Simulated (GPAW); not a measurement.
# FePt (Tetraferroplatinum): which magnetic order is lowest

Does FePt (Tetraferroplatinum) prefer parallel or opposed moments, or none?

Method: PBE; plane waves with GPAW's PAW setups, scalar-relativistic, in GPAW 26.7.0.

Most raw output is cut from this account.

### 1. The structure

It takes space group P4/mmm (No. 123, tetragonal). The conventional cell has a = 2.724 Å, b = 2.724 Å, c = 3.720 Å, α = 90.00°, β = 90.00°, γ = 90.00°. Fe has 8 Pt at 2.68 Å and 4 Fe at 2.72 Å nearest. Nearest to Pt lie 8 Fe at 2.68 Å and 4 Pt at 2.72 Å. Farther neighbours are not listed.

As a file:

```cif
data_structure
_symmetry_space_group_name_H-M 'P 1'
_symmetry_Int_Tables_number 1
_cell_length_a 2.7235
_cell_length_b 2.7235
_cell_length_c 3.7200
_cell_angle_alpha 90.000
_cell_angle_beta 90.000
_cell_angle_gamma 90.000
_cell_volume 27.59
loop_
_atom_site_label
_atom_site_type_symbol
_atom_site_fract_x
_atom_site_fract_y
_atom_site_fract_z
_atom_site_occupancy
Fe1 Fe 0.00000 0.00000 0.00000 1
Pt2 Pt 0.50000 0.50000 0.50000 1
```

### 2. Start 1: ferro +

Parallel moments need no larger cell; this start tests for a ferromagnetic state only.

Contents of order1.py:

```python
import json
import numpy as np
from ase import Atoms
from ase.parallel import paropen, parprint
from gpaw import GPAW

atoms = Atoms(['Fe', 'Pt'],
    cell=[[2.7235, 0.0, 0.0],
         [0.0, 2.7235, 0.0],
         [0.0, 0.0, 3.72]],
    scaled_positions=[[0.0, 0.0, 0.0],
         [0.5, 0.5, 0.5]],
    pbc=True,
    magmoms=[2.8, 0.0])
atoms.calc = GPAW(mode={'name': 'pw', 'ecut': 550},
    xc='PBE',
    kpts={'size': (12, 12, 12), 'gamma': True},
    occupations={'name': 'fermi-dirac', 'width': 0.05},
    convergence={'density': 1e-05, 'energy': 1e-05},
    maxiter=200,
    symmetry={'tolerance': 1e-4},
    txt='order1.txt')
e = atoms.get_potential_energy(force_consistent=True)
res = {'free_energy': e, 'energy_sigma0': atoms.get_potential_energy(), 'fermi_energy': atoms.calc.get_fermi_level()}
res['moments'] = atoms.get_magnetic_moments().tolist()
res['total'] = atoms.get_magnetic_moment()
parprint('site moments (muB):', np.round(res['moments'], 3))
parprint(f"total moment: {res['total']:.3f} muB")
parprint(f'free energy: {e:.6f} eV')
atoms.calc.write('order1.gpw')
with paropen('results.json', 'w') as f:
    json.dump(res, f)
```

Launch:

```
$ OMP_NUM_THREADS=1 mpirun -n 4 gpaw python order1.py > order1.log
```

Wall time 64 s (4 MPI ranks of Arm Neoverse N1, shared host); peak memory 0.75 GiB.

This step gave:

```
magnetization  : 3.307 μB
final state    : ferromagnetic
largest moment : 2.910 μB
```

After 15 cycles the largest moment stands at 2.91 μB.

### 3. Start 2: antiferro q=(0,1/2,0) +-

Another pattern of signs weighs the neighbour shells otherwise.

The cell is doubled to 4 atoms to hold this order. Its mesh is chosen so that both cells sample the same points.

order2.py is the script of step 2 with these lines changed:

```diff
@@ -6,13 +6,15 @@
 
-atoms = Atoms(['Fe', 'Pt'],
+atoms = Atoms(['Fe', 'Fe', 'Pt', 'Pt'],
     cell=[[2.7235, 0.0, 0.0],
-         [0.0, 2.7235, 0.0],
+         [0.0, 5.447, 0.0],
          [0.0, 0.0, 3.72]],
     scaled_positions=[[0.0, 0.0, 0.0],
-         [0.5, 0.5, 0.5]],
+         [0.0, 0.5, 0.0],
+         [0.5, 0.25, 0.5],
+         [0.5, 0.75, 0.5]],
     pbc=True,
-    magmoms=[2.8, 0.0])
+    magmoms=[2.8, -2.8, 0.0, 0.0])
 atoms.calc = GPAW(mode={'name': 'pw', 'ecut': 550},
     xc='PBE',
-    kpts={'size': (12, 12, 12), 'gamma': True},
+    kpts={'size': (12, 6, 12), 'gamma': True},
     occupations={'name': 'fermi-dirac', 'width': 0.05},
@@ -21,3 +23,3 @@
     symmetry={'tolerance': 1e-4},
-    txt='order1.txt')
+    txt='order2.txt')
 e = atoms.get_potential_energy(force_consistent=True)
@@ -29,3 +31,3 @@
 parprint(f'free energy: {e:.6f} eV')
-atoms.calc.write('order1.gpw')
+atoms.calc.write('order2.gpw')
 with paropen('results.json', 'w') as f:
```

Launch:

```
$ OMP_NUM_THREADS=1 mpirun -n 4 gpaw python order2.py > order2.log
```

Elapsed: 3.9 min, on 4 MPI ranks; peak memory 1.1 GiB; 16 min of CPU time.

Spin moment in the augmentation sphere by atom:

```csv
atom,spin moment in the augmentation sphere (μB)
Fe1,2.86
Fe2,-2.86
Pt3,0.00
Pt4,0.00
```

Read from the output:

- magnetization: 0 μB
- final state: antiferromagnetic

It lies 20.5 meV a seeded atom over the first start, and its largest moment is 2.86 μB against 2.91 μB.

### 4. Run 3 (antiferro q=(0,0,1/2) +-)

This order needs a doubled cell of 4 atoms. Its mesh is chosen so that both cells sample the same points.

order3.py is the script of step 3 with these lines changed:

```diff
@@ -8,8 +8,8 @@
     cell=[[2.7235, 0.0, 0.0],
-         [0.0, 5.447, 0.0],
-         [0.0, 0.0, 3.72]],
+         [0.0, 2.7235, 0.0],
+         [0.0, 0.0, 7.44]],
     scaled_positions=[[0.0, 0.0, 0.0],
-         [0.0, 0.5, 0.0],
-         [0.5, 0.25, 0.5],
-         [0.5, 0.75, 0.5]],
+         [0.0, 0.0, 0.5],
+         [0.5, 0.5, 0.25],
+         [0.5, 0.5, 0.75]],
     pbc=True,
@@ -18,3 +18,3 @@
     xc='PBE',
-    kpts={'size': (12, 6, 12), 'gamma': True},
+    kpts={'size': (12, 12, 6), 'gamma': True},
     occupations={'name': 'fermi-dirac', 'width': 0.05},
@@ -23,3 +23,3 @@
     symmetry={'tolerance': 1e-4},
-    txt='order2.txt')
+    txt='order3.txt')
 e = atoms.get_potential_energy(force_consistent=True)
@@ -31,3 +31,3 @@
 parprint(f'free energy: {e:.6f} eV')
-atoms.calc.write('order2.gpw')
+atoms.calc.write('order3.gpw')
 with paropen('results.json', 'w') as f:
```

Launch:

```
$ OMP_NUM_THREADS=1 mpirun -n 4 gpaw python order3.py > order3.log
```

It took 2.1 min on 4 MPI ranks; peak memory 0.92 GiB; 8.3 min of CPU time.

Spin moment in the augmentation sphere by atom:

```csv
atom,spin moment in the augmentation sphere (μB)
Fe1,2.90
Fe2,-2.90
Pt3,0.00
Pt4,0.00
```

Read from the output:

- magnetization: 0 μB
- final state: antiferromagnetic

It lies 3.72 meV a seeded atom over the first start, and its largest moment is 2.90 μB against 2.91 μB.

### 5. Run 4 (antiferro q=(0,1/2,1/2) +-)

Reversing part of the moments tests the sign of the couplings between them.

This order needs a doubled cell of 4 atoms. Its mesh is chosen so that both cells sample the same points.

order4.py is the script of step 4 with these lines changed:

```diff
@@ -8,8 +8,8 @@
     cell=[[2.7235, 0.0, 0.0],
-         [0.0, 2.7235, 0.0],
-         [0.0, 0.0, 7.44]],
+         [0.0, 5.447, 0.0],
+         [0.0, 2.7235, 3.72]],
     scaled_positions=[[0.0, 0.0, 0.0],
-         [0.0, 0.0, 0.5],
-         [0.5, 0.5, 0.25],
-         [0.5, 0.5, 0.75]],
+         [0.0, 0.5, 0.0],
+         [0.5, 0.0, 0.5],
+         [0.5, 0.5, 0.5]],
     pbc=True,
@@ -18,3 +18,3 @@
     xc='PBE',
-    kpts={'size': (12, 12, 6), 'gamma': True},
+    kpts={'size': (12, 6, 12), 'gamma': True},
     occupations={'name': 'fermi-dirac', 'width': 0.05},
@@ -23,3 +23,3 @@
     symmetry={'tolerance': 1e-4},
-    txt='order3.txt')
+    txt='order4.txt')
 e = atoms.get_potential_energy(force_consistent=True)
@@ -31,3 +31,3 @@
 parprint(f'free energy: {e:.6f} eV')
-atoms.calc.write('order3.gpw')
+atoms.calc.write('order4.gpw')
 with paropen('results.json', 'w') as f:
```

Launch:

```
$ OMP_NUM_THREADS=1 mpirun -n 4 gpaw python order4.py > order4.log
```

Elapsed: 4.3 min, on 4 MPI ranks; peak memory 1.1 GiB.

This step gave:

| Quantity | Value |
| --- | --- |
| magnetization | 0 μB |
| final state | antiferromagnetic |
| largest moment | 2.860 μB |

It lies 203 meV a seeded atom over the first start, and its largest moment is 2.86 μB against 2.91 μB.

### 6. Order 5, typed as antiferro q=(1/2,1/2,0) +-

An opposed order shows whether the pairs that it reverses prefer unlike signs.

This order needs a doubled cell of 4 atoms. Its mesh is chosen so that both cells sample the same points.

order5.py is the script of step 5 with these lines changed:

```diff
@@ -7,8 +7,8 @@
 atoms = Atoms(['Fe', 'Fe', 'Pt', 'Pt'],
-    cell=[[2.7235, 0.0, 0.0],
-         [0.0, 5.447, 0.0],
-         [0.0, 2.7235, 3.72]],
+    cell=[[5.447, 0.0, 0.0],
+         [2.7235, 2.7235, 0.0],
+         [0.0, 0.0, 3.72]],
     scaled_positions=[[0.0, 0.0, 0.0],
-         [0.0, 0.5, 0.0],
-         [0.5, 0.0, 0.5],
+         [0.5, 0.0, 0.0],
+         [0.0, 0.5, 0.5],
          [0.5, 0.5, 0.5]],
@@ -18,3 +18,3 @@
     xc='PBE',
-    kpts={'size': (12, 6, 12), 'gamma': True},
+    kpts={'size': (6, 12, 12), 'gamma': True},
     occupations={'name': 'fermi-dirac', 'width': 0.05},
@@ -23,3 +23,3 @@
     symmetry={'tolerance': 1e-4},
-    txt='order4.txt')
+    txt='order5.txt')
 e = atoms.get_potential_energy(force_consistent=True)
@@ -31,3 +31,3 @@
 parprint(f'free energy: {e:.6f} eV')
-atoms.calc.write('order4.gpw')
+atoms.calc.write('order5.gpw')
 with paropen('results.json', 'w') as f:
```

Launch:

```
$ OMP_NUM_THREADS=1 mpirun -n 4 gpaw python order5.py > order5.log
```

Wall time 6.6 min (4 MPI ranks); peak memory 1.2 GiB; 26 min of CPU time.

Read from the output:

```yaml
magnetization: 0 μB
final_state: antiferromagnetic
largest_moment: 2.665 μB
```

It lies 277 meV a seeded atom over the first start, and its largest moment is 2.66 μB against 2.91 μB.

### 7. Run 6 (antiferro q=(1/2,1/2,1/2) +-)

This order needs a doubled cell of 4 atoms. Its mesh is chosen so that both cells sample the same points.

order6.py is the script of step 6 with these lines changed:

```diff
@@ -9,7 +9,7 @@
          [2.7235, 2.7235, 0.0],
-         [0.0, 0.0, 3.72]],
+         [2.7235, 0.0, 3.72]],
     scaled_positions=[[0.0, 0.0, 0.0],
          [0.5, 0.0, 0.0],
-         [0.0, 0.5, 0.5],
-         [0.5, 0.5, 0.5]],
+         [0.75, 0.5, 0.5],
+         [0.25, 0.5, 0.5]],
     pbc=True,
@@ -23,3 +23,3 @@
     symmetry={'tolerance': 1e-4},
-    txt='order5.txt')
+    txt='order6.txt')
 e = atoms.get_potential_energy(force_consistent=True)
@@ -31,3 +31,3 @@
 parprint(f'free energy: {e:.6f} eV')
-atoms.calc.write('order5.gpw')
+atoms.calc.write('order6.gpw')
 with paropen('results.json', 'w') as f:
```

Launch:

```
$ OMP_NUM_THREADS=1 mpirun -n 4 gpaw python order6.py > order6.log
```

Elapsed: 8.1 min, on 4 MPI ranks; peak memory 1.3 GiB.

Numbers from this step:

| Item | Value |
| --- | --- |
| magnetization | 0 μB |
| final state | antiferromagnetic |
| largest moment | 2.866 μB |

It lies 56.1 meV a seeded atom over the first start, and its largest moment is 2.87 μB against 2.91 μB.

### 8. Start 7: no spin polarisation

This run holds no moments, which gives a state to set the others against.

Contents of nospin.py:

```python
import json
import numpy as np
from ase import Atoms
from ase.parallel import paropen, parprint
from gpaw import GPAW

atoms = Atoms(['Fe', 'Pt'],
    cell=[[2.7235, 0.0, 0.0],
         [0.0, 2.7235, 0.0],
         [0.0, 0.0, 3.72]],
    scaled_positions=[[0.0, 0.0, 0.0],
         [0.5, 0.5, 0.5]],
    pbc=True)
atoms.calc = GPAW(mode={'name': 'pw', 'ecut': 550},
    xc='PBE',
    kpts={'size': (12, 12, 12), 'gamma': True},
    occupations={'name': 'fermi-dirac', 'width': 0.05},
    convergence={'density': 1e-05, 'energy': 1e-05},
    maxiter=200,
    symmetry={'tolerance': 1e-4},
    txt='nospin.txt')
e = atoms.get_potential_energy(force_consistent=True)
res = {'free_energy': e, 'energy_sigma0': atoms.get_potential_energy(), 'fermi_energy': atoms.calc.get_fermi_level()}
parprint(f'free energy: {e:.6f} eV')
atoms.calc.write('nospin.gpw')
with paropen('results.json', 'w') as f:
    json.dump(res, f)
```

Launch:

```
$ OMP_NUM_THREADS=1 mpirun -n 4 gpaw python nospin.py > nospin.log
```

Wall time 29 s (4 MPI ranks); peak memory 0.67 GiB.

This step gave:

| Item | Value |
| --- | --- |
| final state | non-magnetic (no spin polarisation) |

It lies 732 meV a seeded atom over the first start.

### 9. The states side by side

These are free energies at a smearing of 0.05 eV, so its entropy term is in the differences. They are divided by the number of seeded atoms, so that cells of unlike size compare. Wavevectors q in the names are fractions of the reciprocal vectors of the first run's cell.

Orders:

```csv
start,final state,typed order kept,energy over the lowest (meV a seeded atom),largest site moment (μB),net moment (μB a primitive cell),mesh matched,CPU time (s)
ferro +,ferromagnetic,yes,0,2.91,3.307,yes,257.4
"antiferro q=(0,1/2,0) +-",antiferromagnetic,yes,20.55,2.856,0,yes,930
"antiferro q=(0,0,1/2) +-",antiferromagnetic,yes,3.716,2.897,0,yes,495.3
"antiferro q=(0,1/2,1/2) +-",antiferromagnetic,yes,203.4,2.86,0,yes,1032
"antiferro q=(1/2,1/2,0) +-",antiferromagnetic,yes,277.5,2.665,0,yes,1579
"antiferro q=(1/2,1/2,1/2) +-",antiferromagnetic,yes,56.11,2.866,0,yes,1951
no spin polarisation,non-magnetic,-,731.8,0,0,yes,117
```

### 10. Outcome

```
lowest state found                 : ferromagnetic (typed ferro +)
largest site moment                : 2.91 μB
next state                         : antiferromagnetic, 3.72 meV a seeded atom higher
energy gained by spin polarisation : 732 meV a seeded atom
```

**Reading.** The lowest state found is ferromagnetic, reached from the start ferro +, with moments up to 2.91 μB. The two lowest states lie so close that the mesh, the functional or spin–orbit coupling could swap them. This is the lowest of 7 finished starts, no proof of the ground state.

[Logs and program files are shortened in this print: banners, set-up blocks, solver, clock and traceback lines can be left out without a mark of their own.]

[Logs are printed without paths, hosts, clocks, repeated set-up lines and the standing remarks that a program may print on its own settings, such as how far it seeks lower states.]

[Hosts, paths, dates, database ids (printed as entryN), source tags and the programs' standing remarks are cut or masked in the printed files.]

[Where a cell is said to come from a database of computed structures, the database is the Materials Project.]
